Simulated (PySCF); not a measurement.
Gas-phase reaction: CCl₂ + Cl = CCl₃

Computed with PySCF (xtb for GFN2) and rigid-rotor harmonic-oscillator thermochemistry at 1 bar. Table values come from the NASA 1993 polynomials. † marks an energy on the PBE0/def2-TZVP geometry and frequencies; other levels use their own. CCSD(T) freezes the core. Open shells (unrestricted): Cl (multiplicity 2, electronic degeneracy 6), CCl₃ (multiplicity 2); the rest are closed-shell singlets. GFN2 has no spin-polarisation term. Spin-orbit splitting is ignored; it lowers the true energy and changes the entropy of Cl. B3LYP is the form with VWN-RPA correlation. CCSD(T) isn't extrapolated to the basis-set limit; its ΔH°(298 K) is -258.5 kJ in def2-SVP and -265.1 kJ in def2-TZVPP. The harmonic model lacks anharmonicity and excited electronic states, which grow with temperature; levels with a mode under 35 cm⁻¹ are left out. The table's entry may be an old estimate for CCl₂, CCl₃ (not checked at source). Warning, large T1 diagnostic: CCl₂ (CCSD(T)/def2-SVP†, CCSD(T)/def2-TZVPP†).

| level | ΔH°(298 K), kJ | minus table | ΔG°(1600 K), kJ |
|---|---|---|---|
| table | -280.3 | - | -63.5 |
| B3LYP/def2-TZVP† | -268.6 | 11.7 | -59.3 |
| BLYP/def2-TZVP† | -254.0 | 26.3 | -44.8 |
| CCSD(T)/def2-SVP† | -258.5 | 21.8 | -49.3 |
| CCSD(T)/def2-TZVPP† | -265.1 | 15.2 | -55.9 |
| GFN2-xTB | -261.3 | 19.0 | -58.8 |
| HF/def2-TZVP† | -222.3 | 58.0 | -13.1 |
| ωB97M-V/def2-TZVP† | -284.0 | -3.7 | -74.8 |
